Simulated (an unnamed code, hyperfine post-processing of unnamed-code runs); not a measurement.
# From spin density to shift: 43Ca in CaCoF6

A spin-polarised calculation (DFT, r2SCAN, plane-wave PAW, default files (PAW set soft_2), collinear spin, scalar-relativistic; the unnamed code) with all Co moments parallel (S = 2.5 each) puts a spin density ρ↑ − ρ↓ of 0.2661 e/Å³, counted along the moments, at one Ca nucleus (6 Co through links of 138° (6)). Take g = 2, spin-only moments and Θ = 0 K (a pure Curie law); γ/2π of 43Ca is -2.8689 MHz/T.

**Task.** Find the contact field, the hyperfine constant and the contact shift at 320 K and 360 K, supposing that the crystal is a paramagnet with these local moments at both.

1. A spin density ρ_s carries a moment density μB ρ_s, and the contact field is B_c = (2μ₀/3) μB ρ_s. For 1 e/Å³ that is 7.769 T, so B_c = 2.067 T.

2. With H = A S·I summed over the ions, A = γB_c/(2πS) = -2.8689 × 2.067 / 2.5 = -2.37 MHz.

3. In a field B0 the paramagnet reaches only a fraction of saturation, M/M_sat = g μB (S + 1) B0 / [3 k_B (T − Θ)]. At 320 K this is 4.8979e-03 per tesla, or 5.73 % at 11.7 T.

4. The shift is that fraction of B_c over B0, so B0 drops out: δ = 2.067 × 4.8979e-03 × 10⁶ = 10100 ppm at 320 K.

5. At 360 K it scales by (320 − Θ)/(360 − Θ) = 0.889, to 9000 ppm.

6. The sign says that the spin at the nucleus is parallel to the Co moments, as where half-filled orbitals delocalise onto the site. Over this level and the 2 others of the session's ladder with the same moment and an open gap (any hybrids aside), the field runs from 2.04 to 2.23 T. The flip reverses only 4 of the 6 nearest couplings; if all are alike and farther ones are small, Θ would be near -19 K, and at 320 K every shift would be 0.94 times the value at Θ = 0. Orbital and pseudocontact parts are not included.

Wall times in the study that this comes from, which may hold more runs than are used here (unnamed code, CaCoF6, 16 atoms, k-mesh 3×6×5), all on 4 threads of Arm Neoverse V2, shared host:

| run | level | cutoff | runs | wall time |
| --- | --- | --- | --- | --- |
| SCF and fields at the nuclei | r2SCAN, spin-polarised | 500 eV | 2 | 59 s to 2 min each |
| SCF and fields at the nuclei | r2SCAN+U, spin-polarised | 500 eV | 1 | 94 s |
| SCF and fields at the nuclei | PBEsol+U, spin-polarised | 420 eV | 1 | 48 s |
| SCF and fields at the nuclei (altered settings) | r2SCAN, spin-polarised | 500 eV | 1 | 2.3 min |

[Hosts, paths, dates, database ids (printed as entryN), source tags and the programs' standing remarks are cut or masked in the printed files.]
